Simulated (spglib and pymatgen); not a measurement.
Space group I4/mmm (No. 139); a = b = 2.9187 Å, c = 10.0995 Å, α = β = γ = 90.00°

```tsv
atom	site	symmetry	x	y	z
Be	2a	4/mmm	0.0000	0.0000	0.0000
Au	4e	4mm	0.0000	0.0000	0.3582
```

In a 2×2×2 supercell of the conventional cell, repeated periodically, the Be atom at (0.0000, 0.0000, 0.0000) of the first cell is replaced by Sc; no atom relaxes.

What space group results, and how do the sites split?

Tetragonal, point group 4/mmm (order 16, from 16), Pearson symbol tP48. (No energy is implied.) Sites in one of the equivalent settings:

Space group P4/mmm (No. 123); a = b = 5.837 Å, c = 20.199 Å, α = β = γ = 90.00°

```
atom  site  symmetry       x       y       z
----  ----  --------  ------  ------  ------
Sc      1a     4/mmm  0.0000  0.0000  0.0000
Be      1b     4/mmm  0.0000  0.0000  0.5000
Be      2f      mmm.  0.0000  0.5000  0.0000
Be      2e      mmm.  0.0000  0.5000  0.5000
Be      1c     4/mmm  0.5000  0.5000  0.0000
Be      1d     4/mmm  0.5000  0.5000  0.5000
Au      2g       4mm  0.0000  0.0000  0.1791
Au      2g       4mm  0.0000  0.0000  0.3209
Au      4i      2mm.  0.0000  0.5000  0.1791
Au      4i      2mm.  0.0000  0.5000  0.3209
Au      2h       4mm  0.5000  0.5000  0.1791
Au      2h       4mm  0.5000  0.5000  0.3209
Au      8r       ..m  0.2500  0.2500  0.0709
Au      8r       ..m  0.2500  0.2500  0.4291
Be      8r       ..m  0.2500  0.2500  0.2500
```

The structure is the DFT-relaxed one (GGA, GGA+U or r2SCAN) of Materials Project entry mp-12761. Analysis: spglib and pymatgen, 0.01 Å.
